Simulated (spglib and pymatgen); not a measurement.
# BaLa$_{2}$FeS$_{5}$ structure problem

Space group I4/mcm (No. 140); a = b = 8.012 Å, c = 13.512 Å, α = β = γ = 90.00°

```tsv
atom	site	symmetry	x	y	z
Ba	4a	422	0.0000	0.0000	0.2500
La	8h	m.2m	0.3371	0.1629	0.0000
Fe	4b	-42m	0.0000	0.5000	0.2500
S	16l	..m	0.1480	0.3520	0.1372
S	4c	4/m..	0.0000	0.0000	0.0000
```

Task: Which reflections appear in the electron diffraction pattern down [112]?

Result: one of each Friedel pair, out to 0.65 1/Å (kinematic intensities, thin crystal, no double diffraction; above 0.5 % of the strongest):

```csv
hkl,g (1/Å),d (Å),I (%)
1 -1 0,0.177,5.665,1.3
2 -2 0,0.353,2.833,100
2 2 -2,0.383,2.612,6.3
3 1 -2,0.422,2.372,8.9
1 3 -2,0.422,2.372,8.9
4 0 -2,0.521,1.920,34
0 4 -2,0.521,1.920,34
3 -3 0,0.530,1.888,51
5 -1 -2,0.653,1.530,1.2
1 -5 2,0.653,1.530,1.2
```

Structure: Materials Project mp-16531, relaxed with DFT. By spglib and pymatgen, symprec 0.01 Å.
